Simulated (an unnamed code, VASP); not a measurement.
# LaBi2ClO4: VASP beside the unnamed code, part 2 of 3

Wanted: the spread between two codes on one cell, functional and k mesh.

VASP 6.6.1 and the unnamed code.

So far. Step 2 (VASP: band structure, PBE): The run ends at a pressure of 1.87 GPa, with forces up to 0.53 eV/Å.

### 4. Differences

Known differences besides the PAW data sets themselves: the cutoff is 420 eV in the unnamed code and 460 eV in VASP. Total energies have different zeros and are not compared.

Compared:

| quantity | unnamed code | VASP | difference |
| --- | --- | --- | --- |
| pressure (GPa) | 2.30 | 1.87 | +0.43 |
| gap over the path points (eV) | 1.230 | 1.217 | +0.014 |

Forces (eV/Å; atoms numbered as in POSCAR):

```
atom       unnamed x, y, z          VASP x, y, z
 Bi1  0.000, 0.000, -0.479  0.000, 0.000, -0.534
 Bi2   0.000, 0.000, 0.479   0.000, 0.000, 0.534
 La3   0.000, 0.000, 0.000   0.000, 0.000, 0.000
 Cl4   0.000, 0.000, 0.000   0.000, 0.000, 0.000
  O5  0.000, 0.000, -0.019   0.000, 0.000, 0.014
  O6   0.000, 0.000, 0.019  0.000, 0.000, -0.014
  O7  0.000, 0.000, -0.019   0.000, 0.000, 0.014
  O8   0.000, 0.000, 0.019  0.000, 0.000, -0.014
```

Levels at points of the path, from each program's valence-band top (eV; 4 filled, then empty):

```
k (reciprocal lattice)                                 unnamed                                    VASP
     0.000 0.000 0.000  -0.94 -0.45 -0.45 -0.37 1.23 3.62 5.48  -0.94 -0.45 -0.45 -0.37 1.22 3.61 5.56
     0.000 0.143 0.000  -0.89 -0.56 -0.52 -0.25 1.89 3.65 5.16  -0.89 -0.56 -0.52 -0.25 1.88 3.64 5.19
     0.000 0.286 0.000  -0.82 -0.66 -0.52 -0.14 3.09 4.13 4.26  -0.82 -0.66 -0.53 -0.14 3.08 4.12 4.26
     0.000 0.500 0.000  -0.75 -0.58 -0.24 -0.23 3.47 4.34 5.27  -0.75 -0.59 -0.24 -0.22 3.47 4.33 5.27
     0.071 0.500 0.000  -0.71 -0.60 -0.33 -0.27 3.57 4.25 5.26  -0.71 -0.60 -0.33 -0.27 3.57 4.25 5.29
     0.286 0.500 0.000  -1.04 -0.92 -0.61 -0.44 4.21 4.54 4.65  -1.04 -0.92 -0.61 -0.44 4.20 4.53 4.65
     0.429 0.500 0.000  -0.80 -0.73 -0.51 -0.36 4.16 4.28 4.30  -0.80 -0.73 -0.50 -0.36 4.16 4.29 4.30
     0.429 0.429 0.000  -0.84 -0.81 -0.47 -0.40 4.20 4.36 4.36  -0.84 -0.81 -0.47 -0.40 4.19 4.36 4.36
     0.286 0.286 0.000  -0.87 -0.64 -0.49 -0.31 3.27 4.64 4.75  -0.87 -0.64 -0.49 -0.31 3.26 4.63 4.74
     0.071 0.071 0.000  -0.92 -0.56 -0.43 -0.30 1.59 3.63 5.35  -0.91 -0.56 -0.43 -0.31 1.57 3.61 5.39
```

The forces differ by 21 meV/Å r.m.s., which is 13.6 % of the r.m.s. force of 0.15 eV/Å (both taken over all components). Among the levels compared (up to four filled and three empty ones at each point), filled levels agree within 6 meV and empty ones within 74 meV. The unnamed code's pressure holds a Pulay correction of 0.36 GPa; VASP's holds none.

### 5. What moves the difference

The difference is large enough to ask for its cause, so further runs change the set-up of one program at a time, as the table lists.

```csv
run,r.m.s. force difference (meV/Å)
as above,21
The unnamed code's larger PAW set (cutoff 900 eV),19
```

The further unnamed-code run took 19 s on 4 threads of Intel Xeon at 2.60GHz (Ice Lake), shared host.

### 6. The unnamed code: band structure, r2SCAN

The same path points are solved in both programs, so levels can be compared one by one.

File input.yaml:

```yaml
crystal:
  lattice:
    - [3.9863, 0.0, 0.0]
    - [0.0, 3.9863, 0.0]
    - [0.0, 0.0, 9.1063]
  atoms:
    - { symbol: Bi, position: [0.5, 0.5, 0.721214463] }
    - { symbol: Bi, position: [0.5, 0.5, 0.278785537] }
    - { symbol: La, position: [0.0, 0.0, 0.0] }
    - { symbol: Cl, position: [0.0, 0.0, 0.5] }
    - { symbol: O, position: [0.5, 0.0, 0.8370285475] }
    - { symbol: O, position: [0.5, 0.0, 0.1629714525] }
    - { symbol: O, position: [0.0, 0.5, 0.8370285475] }
    - { symbol: O, position: [0.0, 0.5, 0.1629714525] }
hamiltonian:
  xc: r2scan
  pseudopotentials: { kind: paw }
kpoints:
  mp_grid: { grid: [6, 6, 4] }
  band_path:
    path:
      - [0.0, 0.0, 0.0]
      - [0.0, 0.14286, 0.0]
      - [0.0, 0.28571, 0.0]
      - [0.0, 0.5, 0.0]
      - [0.07143, 0.5, 0.0]
      - [0.28571, 0.5, 0.0]
      - [0.42857, 0.5, 0.0]
      - [0.42857, 0.42857, 0.0]
      - [0.28571, 0.28571, 0.0]
      - [0.07143, 0.07143, 0.0]
      - [0.0, 0.0, 0.0]
      - [0.0, 0.0, 0.14286]
      - [0.0, 0.0, 0.35714]
      - [0.0, 0.0, 0.5]
      - [0.0, 0.14286, 0.5]
      - [0.0, 0.28571, 0.5]
      - [0.0, 0.5, 0.5]
      - [0.07143, 0.5, 0.5]
      - [0.28571, 0.5, 0.5]
      - [0.42857, 0.5, 0.5]
      - [0.5, 0.5, 0.5]
      - [0.28571, 0.28571, 0.5]
      - [0.14286, 0.14286, 0.5]
      - [0.0, 0.5, 0.0]
      - [0.0, 0.5, 0.14286]
      - [0.0, 0.5, 0.35714]
      - [0.0, 0.5, 0.5]
      - [0.5, 0.5, 0.14286]
      - [0.5, 0.5, 0.28571]
      - [0.5, 0.5, 0.5]
    npoints: 1
scf:
  occupations: { method: gaussian, width: 0.03 }
  n_extra_bands: 10
output:
  forces: true
  stress: true
  eigenvalues: true
  write_density: true
  write_potential: true
  elf: true
  volumetric_format: npy
```

The run is started by

```bash
> dft run input.yaml --threads 4 --pin off --max-ram 9216MiB --backend cpu --events-out ev --progress --plain --runs-dir out
```

Numbers of over 12 decimals in the logs are rounded to 6 here.

Log:

```text
[...]
Crystal: 8 atoms, lattice volume = 144.704 Å³
Basis set: ecut = 500 eV, 3681 PW (Γ), exchange–correlation on 120×120×288 points (64 copies of the dense FFT grid, shifted against one another)
Bands: 46, of which v1, the nominal top of the filled ones, is band 36 counted from 1 (35 counted from 0)
Symmetry: 16 space group operations
[...]
k-points: 30 of 144
[...]
k-point 0: bands = [... 32 lower, 6.8738, 7.3669, 7.3669, 7.5081, 9.4931, 11.8984, 14.0264, 14.0264, ... 6 higher]
  k-point 1: bands = [... 32 lower, 6.8704, 7.3584, 7.3584, 7.4298, 9.6636, 11.6256, 13.9915, 13.9915, ... 6 higher]
  k-point 2: bands = [... 32 lower, 6.8670, 7.3500, 7.3500, 7.3514, 9.8709, 11.3296, 13.9696, 13.9696, ... 6 higher]
  k-point 29: bands = [... 32 lower, 7.0974, 7.1945, 7.2650, 7.5100, 12.6252, 12.6252, 13.0437, 13.4123, ... 6 higher]
[key lines of the parts left out:]
SCF converged after 7 iterations
Free energy (F): -34451.625349 eV
Fermi energy:    8.691197 eV
P = ⅓ Tr σ = -0.3548 GPa (-3.548 kbar)
```

Wall time 9.1 s (4 threads of Intel Xeon at 2.60GHz (Ice Lake), shared host); peak memory 0.99 GiB.

### 7. VASP: band structure, r2SCAN

The same cell, functional, mesh and smearing now go to VASP, with its own data sets and cutoff.

File INCAR:

```
SYSTEM = LaBi2ClO4
PREC = Accurate
ENCUT = 460
EDIFF = 1E-06
NELM = 100
ISMEAR = 0
SIGMA = 0.03
LREAL = .FALSE.
ALGO = Normal
METAGGA = R2SCAN
LASPH = .TRUE.
NBANDS = 56
LORBIT = 11
LWAVE = .FALSE.
LCHARG = .FALSE.
KPAR = 8
```

File POSCAR:

```
LaBi2ClO4
1.0
    3.9863000000      0.0000000000      0.0000000000
    0.0000000000      3.9863000000      0.0000000000
    0.0000000000      0.0000000000      9.1063000000
Bi La Cl O
2 1 1 4
Direct
    0.5000000000      0.5000000000      0.7212144630
    0.5000000000      0.5000000000      0.2787855370
    0.0000000000      0.0000000000      0.0000000000
    0.0000000000      0.0000000000      0.5000000000
    0.5000000000      0.0000000000      0.8370285475
    0.5000000000      0.0000000000      0.1629714525
    0.0000000000      0.5000000000      0.8370285475
    0.0000000000      0.5000000000      0.1629714525
```

File KPOINTS:

```
Automatic mesh
0
Gamma
6 6 4
0 0 0
```

File KPOINTS_OPT:

```
Line mode
8
Line-mode
Reciprocal
  0.00000000   0.00000000   0.00000000 GAMMA
  0.00000000   0.50000000   0.00000000 X

  0.00000000   0.50000000   0.00000000 X
  0.50000000   0.50000000   0.00000000 M

  0.50000000   0.50000000   0.00000000 M
  0.00000000   0.00000000   0.00000000 GAMMA

  0.00000000   0.00000000   0.00000000 GAMMA
  0.00000000   0.00000000   0.50000000 Z

  0.00000000   0.00000000   0.50000000 Z
  0.00000000   0.50000000   0.50000000 R

  0.00000000   0.50000000   0.50000000 R
  0.50000000   0.50000000   0.50000000 A

  0.50000000   0.50000000   0.50000000 A
  0.00000000   0.00000000   0.50000000 Z

  0.00000000   0.50000000   0.00000000 X
  0.00000000   0.50000000   0.50000000 R

  0.50000000   0.50000000   0.00000000 M
  0.50000000   0.50000000   0.50000000 A
```

Potentials, in the order of the species: Bi_d, La, Cl and O (PBE family, release 64).

The run is started by

```bash
> mpirun -np 8 vasp_std
```

Log:

```text
[banner, memory and clock lines left out]
running    8 mpi-ranks, on    1 nodes
[...]
[... a notice as in an earlier step ...]

|                                                                             |
|               ----> ADVICE to this user running VASP <----                  |
|                                                                             |
|     You enforced a specific xc type in the INCAR file but a different       |
|     [... a line on the potential file left out ...]
|     I HOPE YOU KNOW WHAT YOU ARE DOING!                                     |
|                                                                             |

 LDA part: xc-table for (None), standard interpolation
 POSCAR, INCAR and KPOINTS ok, starting setup
[...]
entering main loop
       N       E                     dE             d eps       ncg     rms          rms(c)
DAV:   1     0.730796833670E+03    0.73080E+03   -0.30336E+04  3888   0.165E+03
DAV:   2    -0.456880019644E+02   -0.77648E+03   -0.68252E+03  3600   0.449E+02
[...]
DAV:  15    -0.194207163526E+03    0.56928E-05   -0.26449E-05  4928   0.251E-02    0.668E-03
DAV:  16    -0.194207163411E+03    0.11528E-06   -0.43513E-06  3872   0.925E-03
   1 F= -.19420716E+03 E0= -.19420716E+03  d E =-.137249E-31
 Start KPOINTS_OPT (optional k-point list driver)
k-point batch [1-30\72]
       N       E                     dE             ncg
DAV:   1     0.122243834041E+05   -0.22673E+05     3952
DAV:   2    -0.105133905909E+05   -0.22738E+05     3504
DAV:   3    -0.152891420080E+05   -0.47758E+04     4080
DAV:   4    -0.156255029011E+05   -0.33636E+03     4632
[...]
DAV:   9    -0.156472091363E+05   -0.48720E-04     5648
DAV:  10    -0.156472091377E+05   -0.14240E-05     2728
DAV:  11    -0.156472091380E+05   -0.28662E-06     2408
[...]
k-point batch [61-72\72]
       N       E                     dE             ncg
DAV:   1     0.361987649572E+05   -0.21237E+05     1512
DAV:   2     0.270191338948E+05   -0.91796E+04     1408
DAV:   3     0.251119898306E+05   -0.19071E+04     1600
DAV:   4     0.249821408165E+05   -0.12985E+03     1912
[...]
DAV:   8     0.249744015056E+05   -0.45401E-03     1944
DAV:   9     0.249744014790E+05   -0.26546E-04     2328
DAV:  10     0.249744014782E+05   -0.76960E-06     1200
```

Hardware: 8 MPI ranks of AMD EPYC 7R43 (Zen 3), shared host.

Parts of OUTCAR (step 7):

```text
  Total       -1.1500844     -1.1500844      0.8134101      0.0000000      0.0000000      0.0000000
  in kB      -12.7338100    -12.7338100      9.0061300      0.0000000      0.0000000      0.0000000
  external PRESSURE =      -5.4871633 kB  Pullay stress =       0.0000000 kB

 POSITION                                       TOTAL-FORCE (eV/Angst)
 -----------------------------------------------------------------------------------
      1.99315      1.99315      6.56760        -0.000000     -0.000000     -0.222023
      1.99315      1.99315      2.53870         0.000000      0.000000      0.222023
      0.00000      0.00000      0.00000         0.000000      0.000000     -0.000000
      0.00000      0.00000      4.55315         0.000000      0.000000     -0.000000
      1.99315      0.00000      7.62223         0.000000      0.000000     -0.119443
      1.99315      0.00000      1.48407         0.000000      0.000000      0.119443
      0.00000      1.99315      7.62223         0.000000     -0.000000     -0.119443
      0.00000      1.99315      1.48407        -0.000000     -0.000000      0.119443
 -----------------------------------------------------------------------------------
    total drift:                               -0.000000     -0.000000      0.000000

  FREE ENERGIE OF THE ION-ELECTRON SYSTEM (eV)
  ---------------------------------------------------
  free  energy   TOTEN  =      -194.2071634107 eV

  energy  without entropy=     -194.2071634107  energy(sigma->0) =     -194.20716341

[... 2 parts as in an earlier step ...]

[... 1 further part left out ...]
[key lines of the parts left out:]
E-fermi :   4.8153
```

The run ends at a pressure of -0.55 GPa, with forces up to 0.22 eV/Å.

### 8. Differences

What differs besides the data sets and the points named for the pairs above, as far as they apply: VASP keeps PBE cores, the unnamed code makes them for the functional; the cutoff is 500 eV in the unnamed code and 460 eV in VASP. Total energies have different zeros and are not compared.

Compared:

| quantity | unnamed code | VASP | difference |
| --- | --- | --- | --- |
| pressure (GPa) | -0.35 | -0.55 | +0.19 |
| gap over the path points (eV) | 1.604 | 1.580 | +0.024 |

Forces (eV/Å; atoms numbered as in POSCAR):

```
atom       unnamed x, y, z          VASP x, y, z
 Bi1  0.000, 0.000, -0.106  0.000, 0.000, -0.222
 Bi2   0.000, 0.000, 0.106   0.000, 0.000, 0.222
 La3   0.000, 0.000, 0.000   0.000, 0.000, 0.000
 Cl4   0.000, 0.000, 0.000   0.000, 0.000, 0.000
  O5  0.000, 0.000, -0.193  0.000, 0.000, -0.119
  O6   0.000, 0.000, 0.193   0.000, 0.000, 0.119
  O7  0.000, 0.000, -0.193  0.000, 0.000, -0.119
  O8   0.000, 0.000, 0.193   0.000, 0.000, 0.119
```

Levels at points of the path, from each program's valence-band top (eV; 4 filled, then empty):

```csv
k (reciprocal lattice),unnamed code,VASP
0.000 0.000 0.000,-1.01 -0.52 -0.52 -0.38 1.60 4.01 6.14,-1.01 -0.52 -0.52 -0.38 1.58 3.98 6.19
0.000 0.143 0.000,-0.96 -0.62 -0.59 -0.26 2.25 4.06 5.70,-0.96 -0.62 -0.59 -0.26 2.23 4.04 5.70
0.000 0.286 0.000,-0.90 -0.73 -0.54 -0.15 3.45 4.58 4.76,-0.90 -0.73 -0.54 -0.15 3.43 4.55 4.76
0.000 0.500 0.000,-0.82 -0.66 -0.24 -0.24 3.95 4.76 5.74,-0.83 -0.67 -0.24 -0.24 3.94 4.75 5.73
0.071 0.500 0.000,-0.79 -0.67 -0.33 -0.29 4.04 4.67 5.76,-0.79 -0.68 -0.33 -0.28 4.04 4.66 5.76
0.286 0.500 0.000,-1.09 -0.94 -0.69 -0.52 4.68 5.02 5.02,-1.10 -0.94 -0.69 -0.52 4.67 5.01 5.02
0.429 0.500 0.000,-0.83 -0.76 -0.59 -0.44 4.56 4.75 4.77,-0.83 -0.75 -0.59 -0.43 4.55 4.75 4.77
0.429 0.429 0.000,-0.88 -0.85 -0.55 -0.47 4.61 4.83 4.83,-0.87 -0.84 -0.55 -0.47 4.60 4.83 4.83
0.286 0.286 0.000,-0.88 -0.71 -0.52 -0.38 3.67 5.09 5.23,-0.89 -0.70 -0.51 -0.39 3.66 5.08 5.21
0.071 0.071 0.000,-0.99 -0.63 -0.50 -0.32 1.95 4.02 5.91,-0.98 -0.63 -0.50 -0.32 1.92 4.00 5.93
```

The forces differ by 45 meV/Å r.m.s., which is 56.0 % of the r.m.s. force of 0.08 eV/Å (both taken over all components). Among the levels compared (up to four filled and three empty ones at each point), filled levels agree within 6 meV and empty ones within 50 meV. The unnamed code's pressure holds a Pulay correction of 0.06 GPa; VASP's holds none.

### 9. What moves the difference

The difference is large enough to ask for its cause, so further runs change the set-up of one program at a time, as the table lists.

```
                                        run  r.m.s. force difference (meV/Å)
                                   as above                               45
         cores kept as stored, as VASP does                               44
   unnamed's larger PAW set (cutoff 900 eV)                               44
norm-conserving potentials (cutoff 1290 eV)                               51
```

Wall times of the further runs, in the table's order: the unnamed code 8.6 s, the unnamed code 23 s and the unnamed code 45 s, on 4 threads of Intel Xeon at 2.60GHz (Ice Lake), shared host.

### 10. VASP: band structure, r2SCAN, spin-orbit coupling

The same path points are solved in both programs, so levels can be compared one by one.

INCAR: that of step 7 with these lines changed.

```diff
@@ -11,3 +11,8 @@
 LASPH = .TRUE.
-NBANDS = 56
+LNONCOLLINEAR = .TRUE.
+MAGMOM = 0 0 0 0 0 0 0 0 0 0 0 0 0 0 0 0 0 0 0 0 0 0 0 0
+NBANDS = 88
+GGA_COMPAT = .FALSE.
+LSORBIT = .TRUE.
+LMAXMIX = 6
 LORBIT = 11
@@ -15,2 +20,3 @@
 LCHARG = .FALSE.
-KPAR = 8
+KPAR = 4
+NCORE = 2
```

POSCAR is that of step 7.

File KPOINTS:

```
Automatic mesh
0
Gamma
4 4 2
0 0 0
```

KPOINTS_OPT is that of step 7.

The run is started by

```bash
> mpirun -np 8 vasp_ncl
```

Log:

```text
[banner, memory and clock lines left out]
running    8 mpi-ranks, on    1 nodes
[...]
[... a notice as in an earlier step ...]

 LDA part: xc-table for (None), standard interpolation
 POSCAR, INCAR and KPOINTS ok, starting setup
[...]
entering main loop
       N       E                     dE             d eps       ncg     rms          rms(c)
DAV:   1     0.883187509032E+03    0.88319E+03   -0.29983E+04  2240   0.212E+03
DAV:   2     0.701695913309E+02   -0.81302E+03   -0.74316E+03  2224   0.601E+02
DAV:   3    -0.176717603404E+03   -0.24689E+03   -0.22663E+03  2592   0.295E+02
DAV:   4    -0.222641835689E+03   -0.45924E+02   -0.44165E+02  3088   0.118E+02
[...]
DAV:  15    -0.195416414706E+03   -0.52051E-05   -0.20865E-04  3592   0.808E-02    0.769E-03
DAV:  16    -0.195416416053E+03   -0.13465E-05   -0.15698E-05  3704   0.320E-02    0.551E-03
DAV:  17    -0.195416415845E+03    0.20762E-06   -0.25517E-06  2608   0.117E-02
   1 F= -.19541642E+03 E0= -.19541642E+03  d E =-.198582E-21  mag=    -0.0000    -0.0000     0.0000
 Start KPOINTS_OPT (optional k-point list driver)
k-point batch [1-12\72]
       N       E                     dE             ncg
DAV:   1     0.685580468891E+04   -0.60499E+04     2288
DAV:   2    -0.287054580215E+04   -0.97264E+04     2192
DAV:   3    -0.573288292479E+04   -0.28623E+04     2616
DAV:   4    -0.623583095281E+04   -0.50295E+03     3288
[...]
DAV:  11    -0.627144180067E+04   -0.32362E-04     3520
DAV:  12    -0.627144180544E+04   -0.47706E-05     2824
DAV:  13    -0.627144180601E+04   -0.57289E-06     1824
[...]
k-point batch [61-72\72]
       N       E                     dE             ncg
DAV:   1     0.660865836924E+04   -0.19089E+05     2336
DAV:   2    -0.295051745571E+04   -0.95592E+04     2192
DAV:   3    -0.572088090561E+04   -0.27704E+04     2512
DAV:   4    -0.624652956743E+04   -0.52565E+03     3144
[...]
DAV:  11    -0.629173461524E+04   -0.41592E-04     3456
DAV:  12    -0.629173462089E+04   -0.56577E-05     2736
DAV:  13    -0.629173462146E+04   -0.56438E-06     1824
```

OUTCAR, selected parts (step 10):

```text
  Total       -0.9838195     -0.9838195      1.0137263      0.0000000      0.0000000     -0.0000000
  in kB      -10.8929142    -10.8929142     11.2240451      0.0000000      0.0000000     -0.0000000
  external PRESSURE =      -3.5205944 kB  Pullay stress =       0.0000000 kB

 POSITION                                       TOTAL-FORCE (eV/Angst)
 -----------------------------------------------------------------------------------
      1.99315      1.99315      6.56760         0.000000      0.000000     -0.342186
      1.99315      1.99315      2.53870         0.000000      0.000000      0.342186
      0.00000      0.00000      0.00000         0.000000      0.000000      0.000000
      0.00000      0.00000      4.55315         0.000000      0.000000      0.000000
      1.99315      0.00000      7.62223         0.000000      0.000000     -0.058845
      1.99315      0.00000      1.48407         0.000000     -0.000000      0.058845
      0.00000      1.99315      7.62223         0.000000      0.000000     -0.058845
      0.00000      1.99315      1.48407         0.000000      0.000000      0.058845
 -----------------------------------------------------------------------------------
    total drift:                                0.000000     -0.000000      0.000000

  FREE ENERGIE OF THE ION-ELECTRON SYSTEM (eV)
  ---------------------------------------------------
  free  energy   TOTEN  =      -195.4164158451 eV

  energy  without entropy=     -195.4164158451  energy(sigma->0) =     -195.41641585

 magnetization (x)
# of ion       s       p       d       f       tot
--------------------------------------------------
    1        0.000   0.000   0.000   0.000   0.000
    2        0.000  -0.000   0.000   0.000  -0.000
    3       -0.000   0.000   0.000   0.000  -0.000
    4        0.000   0.000   0.000   0.000   0.000
    5        0.000   0.000   0.000   0.000   0.000
    6        0.000   0.000   0.000   0.000   0.000
    7        0.000   0.000   0.000   0.000   0.000
    8        0.000   0.000   0.000   0.000   0.000
--------------------------------------------------
tot          0.000   0.000   0.000   0.000   0.000

 magnetization (y)
# of ion       s       p       d       f       tot
--------------------------------------------------
    1        0.000  -0.000   0.000   0.000  -0.000
    2        0.000  -0.000   0.000   0.000  -0.000
    3       -0.000   0.000   0.000  -0.000  -0.000
    4       -0.000   0.000   0.000   0.000  -0.000
    5        0.000   0.000   0.000   0.000   0.000
    6        0.000   0.000   0.000   0.000   0.000
    7        0.000   0.000   0.000   0.000   0.000
    8        0.000   0.000   0.000   0.000   0.000
--------------------------------------------------
tot         -0.000  -0.000   0.000  -0.000  -0.000

 magnetization (z)
# of ion       s       p       d       f       tot
--------------------------------------------------
    1       -0.000  -0.000   0.000   0.000  -0.000
    2       -0.000  -0.000   0.000   0.000  -0.000
    3       -0.000   0.000   0.000   0.000  -0.000
    4        0.000   0.000   0.000   0.000   0.000
    5        0.000   0.000   0.000   0.000   0.000
    6       -0.000  -0.000   0.000   0.000  -0.000
    7        0.000  -0.000   0.000   0.000  -0.000
    8        0.000   0.000   0.000   0.000   0.000
--------------------------------------------------
tot         -0.000  -0.000   0.000   0.000  -0.000

[... 1 part as in an earlier step ...]

[... 2 further parts left out ...]
[key lines of the parts left out:]
E-fermi :   4.7414
```

VASP adds spin-orbit coupling inside the spheres on scalar-relativistic partial waves, which describe the 6p1/2 states imperfectly, so such gaps can be off by a tenth of an eV or more.

(Continued in part 3 of 3.)

[Lines on the potential files, build, host, timing and source positions are cut from VASP's logs without a mark.]

[Logs are printed without paths, hosts, clocks, repeated set-up lines and the standing remarks that a program may print on its own settings, such as how far it seeks lower states.]

[Hosts, paths, dates, database ids (printed as entryN), source tags and the programs' standing remarks are cut or masked in the printed files.]
